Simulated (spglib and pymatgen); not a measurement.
Simulated powder pattern, Co Kα, λ = 1.79026 Å (kinematic, ideal powder, no thermal factors, no anomalous dispersion; the 14 strongest lines at most, above 1 %, up to 2θ = 90°):

| 2θ (°) | I/Imax (%) |
|---|---|
| 15.95 | 100 |
| 20.88 | 25 |
| 23.60 | 63 |
| 24.27 | 4.9 |
| 33.53 | 25 |
| 33.89 | 27 |
| 41.09 | 7.4 |
| 42.31 | 6.8 |
| 44.34 | 3.7 |
| 45.39 | 7.5 |
| 61.52 | 4.7 |
| 66.41 | 3.3 |
| 81.47 | 3.9 |
| 86.93 | 3.6 |

Problem. To which candidate does the pattern belong?
(A) SiO2, Fddd, origin choice 1 (No. 70), a = 4.7192 Å, b = 9.4325 Å, c = 14.7256 Å, α = β = γ = 90.00°
(B) SiO2, Ama2 (No. 40), a = 8.2771 Å, b = 8.8087 Å, c = 4.9620 Å, α = β = γ = 90.00°
(C) SiO2, Ima2 (No. 46), a = 9.8787 Å, b = 8.5164 Å, c = 5.1014 Å, α = β = γ = 90.00°
(D) SiO2, I4/mmm (No. 139), a = b = 8.9441 Å, c = 5.2235 Å, α = β = γ = 90.00°

Solution. C, SiO2, Ima2 (No. 46), a = 9.8787 Å, b = 8.5164 Å, c = 5.1014 Å, α = β = γ = 90.00°

Other candidates: SiO2, DFT-relaxed, Materials Project mp-1179454; SiO2, DFT-relaxed, Materials Project mp-554573; SiO2, DFT-relaxed, Materials Project mp-555483.

Structure: Materials Project mp-555251, relaxed with DFT. Worked out with spglib and pymatgen to 0.01 Å.
